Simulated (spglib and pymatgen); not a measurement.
Space group Pm (No. 6); a = 8.898 Å, b = 3.333 Å, c = 11.240 Å, α = 90.00°, β = 90.02°, γ = 90.00°

| atom | site | symmetry | x | y | z |
|---|---|---|---|---|---|
| Er | 1b | m | 0.1797 | 0.5000 | 0.4148 |
| Er | 1b | m | 0.8200 | 0.5000 | 0.5843 |
| Er | 1b | m | 0.3217 | 0.5000 | 0.9152 |
| Er | 1b | m | 0.6784 | 0.5000 | 0.0858 |
| Ta | 1b | m | 0.9459 | 0.5000 | 0.8723 |
| V | 1b | m | 0.1472 | 0.5000 | 0.6827 |
| V | 1b | m | 0.8548 | 0.5000 | 0.3156 |
| V | 1b | m | 0.3545 | 0.5000 | 0.1848 |
| V | 1b | m | 0.6428 | 0.5000 | 0.8147 |
| V | 1b | m | 0.0543 | 0.5000 | 0.1289 |
| V | 1b | m | 0.5544 | 0.5000 | 0.3711 |
| V | 1b | m | 0.4457 | 0.5000 | 0.6288 |
| B | 1a | m | 0.1313 | 0.0000 | 0.8198 |
| B | 1a | m | 0.8729 | 0.0000 | 0.1801 |
| B | 1a | m | 0.3732 | 0.0000 | 0.3211 |
| B | 1a | m | 0.6260 | 0.0000 | 0.6787 |
| B | 1a | m | 0.9814 | 0.0000 | 0.7136 |
| B | 1a | m | 0.0193 | 0.0000 | 0.2845 |
| B | 1a | m | 0.5194 | 0.0000 | 0.2158 |
| B | 1a | m | 0.4806 | 0.0000 | 0.7841 |
| B | 1a | m | 0.3010 | 0.0000 | 0.7356 |
| B | 1a | m | 0.6996 | 0.0000 | 0.2641 |
| B | 1a | m | 0.1999 | 0.0000 | 0.2364 |
| B | 1a | m | 0.7979 | 0.0000 | 0.7624 |
| B | 1a | m | 0.2609 | 0.0000 | 0.5814 |
| B | 1a | m | 0.7396 | 0.0000 | 0.4181 |
| B | 1a | m | 0.2407 | 0.0000 | 0.0826 |
| B | 1a | m | 0.7559 | 0.0000 | 0.9191 |
| B | 1a | m | 0.5941 | 0.0000 | 0.5246 |
| B | 1a | m | 0.4057 | 0.0000 | 0.4751 |
| B | 1a | m | 0.9046 | 0.0000 | 0.0278 |
| B | 1a | m | 0.0975 | 0.0000 | 0.9770 |
| B | 1a | m | 0.0551 | 0.0000 | 0.5660 |
| B | 1a | m | 0.9453 | 0.0000 | 0.4329 |
| B | 1a | m | 0.4449 | 0.0000 | 0.0671 |
| B | 1a | m | 0.5535 | 0.0000 | 0.9333 |

Task: Do the factor-group analysis of the Γ-point phonons.

Result: Point group m, 36 atoms in the primitive cell, 108 modes. Γ = 72A' + 36A''. Acoustic: 2A' + A''. IR active: 70A' + 35A''. Raman active: 70A' + 35A''. Silent: none. (Labels as in phonopy's character tables, standard setting.)

The structure is the DFT-relaxed one (GGA, GGA+U or r2SCAN) of Materials Project entry mp-1225684. (spglib and pymatgen; tolerance 0.01 Å.)
